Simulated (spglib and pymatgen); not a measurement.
**Sm3AlFeS7: one structure**

A powder of Sm₃AlFeS₇ is hexagonal.

Simulated powder pattern, Cu Kα, λ = 1.54184 Å (kinematic, ideal powder, no thermal factors, no anomalous dispersion; the 18 strongest lines at most, above 1 %, up to 2θ = 90°):

```
2θ (°)  I/Imax (%)
------  ----------
17.65           46
23.09           24
25.40          100
27.83           35
28.63           16
31.38           13
34.09           20
34.84           38
35.74           40
36.71           35
38.26           15
40.35           37
41.01           31
48.79           26
49.04           16
51.51           24
68.56           12
75.00           13
```

Task: Assign Miller indices and find the cell.

Result: Centring P, a = 9.7932 Å, b = 9.7932 Å, c = 6.2368 Å, α = 90.00°, β = 90.00°, γ = 120.00°. Lines: 17.65° (1 0 -1 1), 23.09° (1 1 -2 1), 25.40° (2 0 -2 1), 27.83° (1 2 -3 0)+(2 1 -3 0), 28.63° (0002), 31.38° (1 2 -3 1)+(2 1 -3 1), 34.09° (1 1 -2 2), 34.84° (3 0 -3 1), 35.74° (2 0 -2 2), 36.71° (2 2 -4 0), 38.26° (1 3 -4 0)+(3 1 -4 0), 40.35° (1 2 -3 2)+(2 1 -3 2), 41.01° (3 1 -4 1)+(1 3 -4 1), 48.79° (2 0 -2 3), 49.04° (3 2 -5 1)+(2 3 -5 1), 51.51° (1 4 -5 1)+(4 1 -5 1), 68.56° (5 1 -6 2)+(1 5 -6 2), 75.00° (1 6 -7 1)+(6 1 -7 1). The structure behind the pattern has space group P6₃ (No. 173); the lines alone need not fix it.

Structure: Materials Project mp-1191233, relaxed with DFT. Analysis: spglib and pymatgen, 0.01 Å.
